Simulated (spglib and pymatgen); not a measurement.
Space group Pnma (No. 62); a = 4.9885 Å, b = 3.8163 Å, c = 7.1442 Å, α = β = γ = 90.00°

| atom | site | symmetry | x | y | z |
|---|---|---|---|---|---|
| Co | 4c | .m. | 0.1742 | 0.7500 | 0.4375 |
| Co | 4c | .m. | 0.4625 | 0.2500 | 0.2764 |
| Ge | 4c | .m. | 0.2037 | 0.7500 | 0.1050 |

Q: Generate every atomic position in the conventional cell.

A: 12 atoms, in fractional coordinates:

```json
[
 {"atom": "Co", "x": "0.1742", "y": "0.7500", "z": "0.4375"},
 {"atom": "Co", "x": "0.3258", "y": "0.2500", "z": "0.9375"},
 {"atom": "Co", "x": "0.6742", "y": "0.7500", "z": "0.0625"},
 {"atom": "Co", "x": "0.8258", "y": "0.2500", "z": "0.5625"},
 {"atom": "Co", "x": "0.0375", "y": "0.7500", "z": "0.7764"},
 {"atom": "Co", "x": "0.4625", "y": "0.2500", "z": "0.2764"},
 {"atom": "Co", "x": "0.5375", "y": "0.7500", "z": "0.7236"},
 {"atom": "Co", "x": "0.9625", "y": "0.2500", "z": "0.2236"},
 {"atom": "Ge", "x": "0.2037", "y": "0.7500", "z": "0.1050"},
 {"atom": "Ge", "x": "0.2963", "y": "0.2500", "z": "0.6050"},
 {"atom": "Ge", "x": "0.7037", "y": "0.7500", "z": "0.3950"},
 {"atom": "Ge", "x": "0.7963", "y": "0.2500", "z": "0.8950"}
]
```

Coordinates from mp-1102616 of the Materials Project (computed, not measured). Worked out with spglib and pymatgen to 0.01 Å.
